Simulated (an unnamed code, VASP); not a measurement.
## Ca7CdF16: VASP beside the unnamed code

One calculation is typed for both programs; each brings its own data sets. How far apart do they land? Of the first pair: The structure shown is frame 21 of the unnamed code's trajectory.

Method: plane waves, with VASP 6.6.1 beside it; PBE, in the unnamed code.

## (1) Set-up

The cell holds 96 atoms: 28 Ca, 64 F and 4 Cd. Cell: a = 10.908 Å, b = 10.908 Å, c = 10.908 Å, α = 90.0°, β = 90.0°, γ = 90.0°. It derives from CaF2 (fluorite-type), repeated 2×2×2. As first built, before any earlier steps moved the atoms or strained the cell (in the runner's words): fluorite-type CaF2, 2 x 2 x 2 conventional cells, 4 of 32 Ca sites given to Cd at random (x = 0.125), lattice by Vegard's rule (a = 5.454 A); every coordinate displaced by a Gaussian of 0.09 A.

## (2) the unnamed code: dynamics, PBE

The unnamed code runs on its default PAW (the set named soft_2) files.

One frame of this run of dynamics is then solved in both programs, so the motion causes no difference.

input.yaml

```yaml
crystal:
  lattice:
    - [10.9078, 0.0, 0.0]
    - [0.0, 10.9078, 0.0]
    - [0.0, 0.0, 10.9078]
  atoms:
    - { symbol: Ca, position: [0.99783, 0.99579, 0.99435] }
    - { symbol: F, position: [0.12149, 0.12206, 0.12149] }
    - { symbol: F, position: [0.36891, 0.37627, 0.37206] }
    - { symbol: Ca, position: [0.99107, 0.24036, 0.23879] }
    - { symbol: F, position: [0.14016, 0.37774, 0.38027] }
    - { symbol: F, position: [0.36476, 0.1243, 0.14666] }
    - { symbol: Ca, position: [0.25046, 0.00269, 0.24396] }
    - { symbol: F, position: [0.39038, 0.1281, 0.3625] }
    - { symbol: F, position: [0.12033, 0.38617, 0.1299] }
    - { symbol: Ca, position: [0.25598, 0.24726, 0.98745] }
    - { symbol: F, position: [0.36769, 0.36032, 0.12771] }
    - { symbol: F, position: [0.11484, 0.11492, 0.37951] }
    - { symbol: Ca, position: [0.00576, 0.01053, 0.50083] }
    - { symbol: F, position: [0.13184, 0.1279, 0.62748] }
    - { symbol: F, position: [0.36187, 0.36522, 0.88158] }
    - { symbol: Ca, position: [0.00687, 0.24084, 0.76357] }
    - { symbol: F, position: [0.11577, 0.36651, 0.87479] }
    - { symbol: F, position: [0.37137, 0.11478, 0.62486] }
    - { symbol: Ca, position: [0.2495, 0.01201, 0.75574] }
    - { symbol: F, position: [0.37975, 0.11988, 0.87971] }
    - { symbol: F, position: [0.13227, 0.37534, 0.62427] }
    - { symbol: Ca, position: [0.24369, 0.25465, 0.50402] }
    - { symbol: F, position: [0.36792, 0.37833, 0.62572] }
    - { symbol: F, position: [0.12785, 0.11574, 0.88739] }
    - { symbol: Ca, position: [0.99983, 0.50107, 0.99978] }
    - { symbol: F, position: [0.13424, 0.62655, 0.12432] }
    - { symbol: F, position: [0.36602, 0.87568, 0.38023] }
    - { symbol: Ca, position: [0.00969, 0.74152, 0.26107] }
    - { symbol: F, position: [0.12277, 0.87318, 0.35773] }
    - { symbol: F, position: [0.36549, 0.61169, 0.12315] }
[... 60 atom lines left out ...]
    - { symbol: Ca, position: [0.75942, 0.50497, 0.75304] }
    - { symbol: F, position: [0.86935, 0.62683, 0.88031] }
    - { symbol: F, position: [0.62566, 0.88555, 0.61252] }
    - { symbol: Ca, position: [0.75454, 0.75079, 0.49065] }
    - { symbol: F, position: [0.87039, 0.87526, 0.6224] }
    - { symbol: F, position: [0.62959, 0.61927, 0.87473] }
kpoints:
  mp_grid: { grid: [1, 1, 1] }
hamiltonian:
  xc: pbe
scf:
  occupations: { method: fermi_dirac, width: 0.078 }
output:
  forces: true
  stress: true
md:
  timestep: 1.0
  n_steps: 63
  ensemble: nvt_langevin
  temperature: 900
  initial_velocities: maxwell_boltzmann
  seed: 2796
```

The run is started by

```bash
$ dft run input.yaml --threads 4 --pin off --max-ram 8192MiB --backend cpu --events-out ev --progress --plain --runs-dir out
```

Numbers of over 12 decimals in the logs are rounded to 6 here.

The program printed:

```text
Warning: md: disabling space-group detection — thermal motion breaks the input geometry's symmetry, so no spatial operation reduces the k-mesh or symmetrises the density; time reversal is kept, so that k and −k are solved as one point where they differ and the mesh holds both, and exact exchange and, on two spinor components, a DFT+U term hold to it where the run has them: on two components no moment then forms, and  [...]
Warning: output.stress: scf.convergence.dr2_threshold = 9.6e-8 eV (the default of an md: trajectory) is looser than the 9.6e-9 eV advised for a printed stress (1e-10 eV for each atom of the cell: 96). What an SCF threshold leaves in a stress goes as its square root, and in the free energy as the threshold itself, and one threshold admits the most on a small cell: [figures from the program's tests cut] Set scf.converg [...]
Engine: dft, aarch64-unknown-linux-gnu
Pseudopotentials: kind: paw
Pseudopotential: Ca, paw, valence charge 10, recommended cutoff 420 eV (normal), Ca.paw
Pseudopotential: F, paw, valence charge 7, recommended cutoff 420 eV (normal), F.paw
Pseudopotential: Cd, paw, valence charge 20, recommended cutoff 420 eV (normal), Cd.paw
Functional definition: PBE
  parameter kappa = 0.804
  parameter beta = 0.066725
  exchange = pbe_x(kappa = kappa, mu = beta*pi^2/3)
  correlation = pbe_c(beta = beta)
Crystal: 96 atoms, lattice volume = 1297.811 Å³
Basis set: ecut = 420 eV, 25413 PW (Γ), exchange–correlation on 150×150×150 points (8 copies of the dense FFT grid, shifted against one another)
Bands: 500, of which v1, the nominal top of the filled ones, is band 404 counted from 1 (403 counted from 0)
Symmetry: 1 space group operations
k-points: 1
Non-local potential: Ca, projectors of the file, l = 0: 3, l = 1: 2, l = 2: 2
Non-local potential: F, projectors of the file, l = 0: 2, l = 1: 2, l = 2: 1
Non-local potential: Cd, projectors of the file, l = 0: 3, l = 1: 2, l = 2: 2, l = 3: 1
PAW form: soft (Blöchl's): semilocal exchange-correlation on the pseudo side does not see the compensation charge
PAW one-centre angular grid: Ca, 110 points (default); XC on 64 Gauss nodes
PAW one-centre angular grid: F, 110 points (default); XC on 64 Gauss nodes
PAW one-centre angular grid: Cd, 590 points (default); XC on 64 Gauss nodes
Initial density: superposition of atomic densities (neutral atoms: chi_scale 0, normalization atom), corrected by the library's trained network
Initial wavefunctions: pseudopotential atomic-orbital guess
Functional: x = pbe(κ = 0.804, μ = 0.219515), c = pbe(β = 0.066725)
SCF iter   1: F=—  HF=-135795.318676 eV  |F-HF|=—  |Δ(HF+E_count)|=         —  Δρ=1.08e-3  dr2=1.67e-2  ethr=1.77e-3  ⟨swp⟩=6.0  Hψ=1938  notcnv=0  defer=83
preconditioner: auto → Resta (q_TF=auto, 2.521 Å⁻¹)  ε∞=3.5  [insulator: Δε(μ)=4.505 eV  Ē_g=17.559 eV  σ=0.078 eV  W_gap=1.00  n_scr=364 (ndim 8)  ℏωp=27.7 eV  f_vac=0.121  D(μ)=0.00/eV (n_scr^D=0)  ε∞_Penn≈3.5]
SCF iter   2: F=—  HF=-135795.326617 eV  |F-HF|=—  |Δ(HF+E_count)|=   7.94e-3  Δρ=5.54e-4  dr2=4.64e-3  ethr=2.06e-6  ⟨swp⟩=3.0  Hψ=963  notcnv=0  defer=88
SCF iter   3: F=—  HF=-135795.328265 eV  |F-HF|=—  |Δ(HF+E_count)|=   1.65e-3  Δρ=2.38e-4  dr2=1.64e-3  ethr=5.74e-7  ⟨swp⟩=2.0  Hψ=768  notcnv=0  defer=88
SCF iter   4: F=—  HF=-135795.328539 eV  |F-HF|=—  |Δ(HF+E_count)|=   2.74e-4  Δρ=7.04e-5  dr2=6.95e-5  ethr=2.03e-7  ⟨swp⟩=2.0  Hψ=618  notcnv=0  defer=88
SCF iter   5: F=—  HF=-135795.324395 eV  |F-HF|=—  |Δ(HF+E_count)|=   4.14e-3  Δρ=4.44e-5  dr2=1.72e-5  ethr=8.61e-9  ⟨swp⟩=2.0  Hψ=768  notcnv=0  defer=88
SCF iter   6: F=—  HF=-135795.324401 eV  |F-HF|=—  |Δ(HF+E_count)|=   6.07e-6  Δρ=1.96e-5  dr2=3.17e-6  ethr=2.13e-9  ⟨swp⟩=2.0  Hψ=768  notcnv=0  defer=88
SCF iter   7: F=—  HF=-135795.324402 eV  |F-HF|=—  |Δ(HF+E_count)|=   9.59e-7  Δρ=4.18e-6  dr2=2.11e-7  ethr=3.92e-10  ⟨swp⟩=2.0  Hψ=766  notcnv=0  defer=88
[...]
md step    59: t =    59.00 fs  T =   703.2 K  F+E_penalty+E_count = -135793.33927639 eV  E_kin = 8.725518 eV  P_inst = 6.8233 GPa  (5 SCF iters)
md step    60: t =    60.00 fs  T =   691.7 K  F+E_penalty+E_count = -135793.38015268 eV  E_kin = 8.583291 eV  P_inst = 6.8143 GPa  (8 SCF iters)
[...]
md step    61: t =    61.00 fs  T =   708.4 K  F+E_penalty+E_count = -135793.43127512 eV  E_kin = 8.790345 eV  P_inst = 6.8283 GPa  (5 SCF iters)
[...]
md step    62: t =    62.00 fs  T =   697.7 K  F+E_penalty+E_count = -135793.47928046 eV  E_kin = 8.657856 eV  P_inst = 6.8138 GPa  (5 SCF iters)
[...]
md step    63: t =    63.00 fs  T =   698.1 K  F+E_penalty+E_count = -135793.51757342 eV  E_kin = 8.663173 eV  P_inst = 6.8109 GPa  (8 SCF iters)
SCF converged after 8 iterations
Free energy (F): -135793.517573 eV
Harris-Foulkes:  -135793.517573 eV  (|F-HF|=1.20e-8)
Internal energy: -135793.517573 eV  (E = F + TS)
E sigma→0 (E₀):  -135793.517573 eV
Fermi energy:    6.880127 eV
--- Per-component energies (eV) ---
  E_band       = -7245.117002
  E_kinetic    = 23146.629209
  E_local      = -71951.422240  (includes V_loc(G=0)·N_el)
  E_nonlocal   = 6628.415435
  E_hartree    = 27736.461494
  E_xc         = -9722.370116
  E_vxc        = -12311.281203  (∫ρ·V_xc dr)
  E_paw        = -53225.846883  (= ΣΔE_a)
  E_vpaw       = -8230.512806  (= ΣTr[D̂ρ^β])
  E_aug_tail   = 0.132398  (compensation charges beyond the density's cutoff)
  E_ewald      = -58405.516871
  E_smearing   = -0.000000  (= −TS)
  E_closure    = -0.000000  (closes the sum)
  Σ components = -135793.517573   (vs F -135793.517573, Δ=0.00e0)
--- Forces (eV/Å), atoms counted from 1 ---
  atom   1  Ca    -0.40185535     0.97191365    -0.64624118
  atom   2  F     -0.32263156    -1.29584389     0.06691098
  atom   3  F     -1.39498394     0.58293103     0.66922930
  atom   4  Ca     0.00736202     0.18080057     0.32338231
  atom   5  F      1.08617471    -0.61902175    -0.37744104
  atom   6  F      0.79987598    -0.28391069     1.02704849
  atom   7  Ca     0.64705829     0.89729376    -0.43558890
  atom   8  F      0.23285102     0.26038790    -0.16157405
  atom   9  F      0.63883925    -0.55765659     0.40311680
  atom  10  Ca     0.64521192     1.51379462    -0.43386594
  atom  11  F     -0.48197042     0.02005906     0.02818587
  atom  12  F     -0.38537548    -0.72020058     0.21862336
  atom  13  Ca     0.68177888    -0.21379411     0.34521781
  atom  14  F      0.92003949    -0.27322581    -0.55659875
  atom  15  F      0.45294717    -1.03472349     0.34417432
  atom  16  Ca    -0.26813936    -0.28422164    -0.33133803
  atom  17  F     -0.29399062     1.03800157    -0.10730411
  atom  18  F     -1.43893829    -0.27173643     0.32441018
  atom  19  Ca     0.05254206     0.46807133    -0.20218690
  atom  20  F      0.45781990    -0.56089904    -0.40429728
  atom  21  F      1.20435929    -0.05560162    -0.85744725
  atom  22  Ca     0.09153562     0.34251894    -0.61541195
  atom  23  F      0.01475403    -0.82812210    -0.41806164
  atom  24  F      0.22972943    -2.05620009    -0.42343877
[...]
atom  89  F     -0.62050706     0.76791952     0.14451994
  atom  90  F     -1.36209304     0.35729573     1.10474505
  atom  91  Ca     0.76639273    -0.02626856    -0.29536292
  atom  92  F     -0.11053347     0.50373680     0.13577370
  atom  93  F      0.15449984    -0.56282874     0.48399392
  atom  94  Ca    -0.69800142    -0.52990384    -1.64886278
  atom  95  F     -0.28772614     1.54959703     0.41370954
  atom  96  F     -0.13860539    -0.18084386     0.67731154
  max |Σ_I F_I| component: 4.20e-5 eV/Å
--- Stress (GPa, compression-positive) ---
        6.480414      -0.175234       0.474214
       -0.175234       5.878106      -0.729026
        0.474214      -0.729026       5.935218
  P = ⅓ Tr σ = 6.0979 GPa (60.979 kbar)
--- MD trajectory: 63 steps, t = 0.0 → 63.0 fs ---
  final state: T = 698.1 K   F+E_penalty+E_count = -135793.51757342 eV   E_kin = 8.663173 eV
```

Elapsed: 15 min, on 4 threads of Arm Neoverse V2, shared host.

Reading the cycles: dr2 is the Hartree energy of the density residual (eV), the measure of convergence; HF is the Harris–Foulkes estimate of the energy, which meets the free energy F at convergence.

## (3) VASP: single point, PBE, pair 1

The same cell, functional, mesh and smearing now go to VASP, with its own data sets.

Lines of VASP's logs that name or quote its potential files are left out.

INCAR

```
SYSTEM = Ca7CdF16
PREC = Accurate
ENCUT = 520
EDIFF = 1E-06
NELM = 120
ISMEAR = -1
SIGMA = 0.078
LREAL = Auto
ALGO = Normal
GGA = PE
NBANDS = 456
LORBIT = 11
LWAVE = .FALSE.
LCHARG = .FALSE.
ISIF = 2
LASPH = .TRUE.
GGA_COMPAT = .FALSE.
EFERMI = MIDGAP
NCORE = 2
```

POSCAR

```
Ca7CdF16
1.0
   10.9078000000      0.0000000000      0.0000000000
    0.0000000000     10.9078000000      0.0000000000
    0.0000000000      0.0000000000     10.9078000000
Ca F Cd
28 64 4
Direct
    0.9952602725      0.9916848494      0.9968096225
    0.9783916097      0.2515264306      0.2368763637
    0.2475842975      0.0069216524      0.2454665469
    0.2543776013      0.2440088744      0.9977630686
    0.9934358899      0.0082968151      0.5003025358
    0.0076642403      0.2432204478      0.7689359908
    0.2410018519      0.0129907039      0.7627202552
    0.2439080291      0.2550560150      0.5135591045
    0.0003300391      0.4938759420      0.0023927831
    0.0017418728      0.7508113460      0.2532408002
    0.2436238288      0.5024844607      0.2524798768
    0.2550193440      0.7531582904      0.9951319239
    0.2576046499      0.4995599479      0.7375456096
    0.2380865069      0.7467775353      0.4893562405
    0.4966170997      0.0046663855      0.9947010396
    0.4947010396      0.2487486019      0.2528465868
    0.7429729185      0.9942609876      0.2449164818
    0.7501237646      0.2406168063      0.0002475293
    0.4948843947      0.9922715855      0.4963145639
    0.5204532536      0.2365463246      0.7388290948
    0.7611892407      0.9996699609      0.7549643374
    0.7474192779      0.2531949614      0.4955628083
    0.5156035131      0.7348319551      0.2487944407
    0.7403784448      0.5008434331      0.2581272117
    0.4947285429      0.4969929775      0.5197565045
    0.4847356937      0.7603549753      0.7525257155
    0.7606666789      0.4982306240      0.7494361833
    0.7419186270      0.7477034782      0.4955536405
    0.1190799245      0.1398448816      0.1202075579
    0.3596600598      0.3809659143      0.3749243660
[... 60 atom lines left out ...]
    0.8613102550      0.8800583069      0.6311446855
    0.6342525532      0.6324648417      0.8850455637
    0.9995324447      0.4936284127      0.4883844588
    0.9931791929      0.7433396285      0.7567703845
    0.5053539669      0.4970296485      0.9861750307
    0.7543592658      0.7429545830      0.0009901172
```

KPOINTS

```
Automatic mesh
0
Gamma
1 1 1
0 0 0
```

Potentials, in the order of the species: Ca_sv, F and Cd (PBE family, release 64).

The run is started by

```bash
$ mpirun -np 8 vasp_gam
```

The program printed:

```text
[banner, memory and clock lines left out]
running    8 mpi-ranks, on    1 nodes
[...]
LDA part: xc-table for (Slater+PW92), standard interpolation
 POSCAR, INCAR and KPOINTS ok, starting setup
[...]
entering main loop
       N       E                     dE             d eps       ncg     rms          rms(c)
DAV:   1     0.125667114117E+05    0.12567E+05   -0.47062E+05   912   0.187E+03
DAV:   2     0.114925910592E+04   -0.11417E+05   -0.10952E+05  1096   0.577E+02
DAV:   3    -0.482256948972E+03   -0.16315E+04   -0.16207E+04  1008   0.226E+02
DAV:   4    -0.563615538822E+03   -0.81359E+02   -0.81080E+02  1168   0.487E+01
[...]
DAV:  19    -0.521348382284E+03   -0.70604E-06   -0.26379E-05  1176   0.156E-02    0.103E-02
DAV:  20    -0.521348382183E+03    0.10016E-06   -0.18161E-05  1232   0.111E-02    0.784E-03
DAV:  21    -0.521348383146E+03   -0.96216E-06   -0.35616E-06   800   0.413E-03
   1 F= -.52134838E+03 E0= -.52134838E+03  d E =-.197958E-12
```

Parts of OUTCAR (step 3):

```text
  Total       41.9454427     43.7833090     42.5253296      2.4371206      0.2334614     -2.3770640
  in kB       51.7826015     54.0514893     52.4984851      3.0086807      0.2882134     -2.9345395
  external PRESSURE =      52.7775253 kB  Pullay stress =       0.0000000 kB

 POSITION                                       TOTAL-FORCE (eV/Angst)
 -----------------------------------------------------------------------------------
     10.85610     10.81710     10.87300         0.997984      0.573501      0.294325
     10.67210      2.74360      2.58380         1.530841     -0.397234      0.414544
      2.70060      0.07550      2.67750         0.012828     -0.655346     -0.022615
      2.77470      2.66160     10.88340         0.255818      0.359088      0.351257
     10.83620      0.09050      5.45720         0.284704     -0.643872      0.144831
      0.08360      2.65300      8.38740        -0.414475      0.638001     -0.623392
      2.62880      0.14170      8.31960         1.180914     -1.317369     -1.377143
      2.66050      2.78210      5.60180         0.364398     -0.261390     -1.420151
      0.00360      5.38710      0.02610         0.387755      0.270425      0.829625
      0.01900      8.18970      2.76230        -0.482927     -0.777322     -1.187537
      2.65740      5.48100      2.75400         1.103251      0.151032     -0.482253
      2.78170      8.21530     10.85470         0.120363     -0.253627     -0.121771
      2.80990      5.44910      8.04500        -0.576639      0.155232      0.918697
[...]
-----------------------------------------------------------------------------------
    total drift:                               -0.006662      0.008108     -0.010651

  FREE ENERGIE OF THE ION-ELECTRON SYSTEM (eV)
  ---------------------------------------------------
  free  energy   TOTEN  =      -521.3483831456 eV

  energy  without entropy=     -521.3483831456  energy(sigma->0) =     -521.34838315

[... 3 further parts left out ...]
[key lines of the parts left out:]
E-fermi :   1.9958
```

The run ends at a pressure of 5.28 GPa, with forces up to 2.2 eV/Å.

## (4) Comparison

Known differences besides the potentials themselves: the data sets hold 808 valence electrons in the unnamed code (on its default PAW (the set named soft_2) files) and 776 in VASP; the cutoff is 420 eV in the unnamed code and 520 eV in VASP (PREC = Accurate, projectors in real space). Total energies have different zeros and are not compared.

Forces on 8 of the 96 atoms, those with the largest forces and the largest differences (eV/Å; atoms numbered as in POSCAR):

```tsv
atom	unnamed code x, y, z	VASP x, y, z
Ca2	1.488, -0.373, 0.371	1.531, -0.397, 0.415
Ca7	1.134, -1.281, -1.320	1.181, -1.317, -1.377
Ca26	1.518, 0.585, -0.477	1.568, 0.602, -0.507
F31	-1.558, 0.030, 0.713	-1.567, 0.005, 0.705
F78	-0.435, 1.605, -0.248	-0.438, 1.642, -0.242
F83	-0.050, -0.777, 1.379	-0.058, -0.787, 1.428
F86	-0.846, 0.522, -0.140	-0.907, 0.578, -0.091
Cd94	0.837, -0.277, -1.234	0.885, -0.298, -1.337
```

The forces differ by 25 meV/Å r.m.s., which is 4.1 % of the r.m.s. force of 0.603 eV/Å (both taken over all components).

## (5) the unnamed code: dynamics, PBE

One frame of this run of dynamics is then solved in both programs, so the motion causes no difference.

The structure compared here is frame 42 of the unnamed code's trajectory.

This is the run of step 2 again, met here at its other cell.

(Part 1 of 2 ends here.)

[Lines on the potential files, build, host, timing and source positions are cut from VASP's logs without a mark.]

[Logs are printed without paths, hosts, clocks, repeated set-up lines and the standing remarks that a program may print on its own settings, such as how far it seeks lower states.]

[Hosts, paths, dates, database ids (printed as entryN), source tags and the programs' standing remarks are cut or masked in the printed files.]

[VASP runs that did not converge can be left out without a line of their own.]
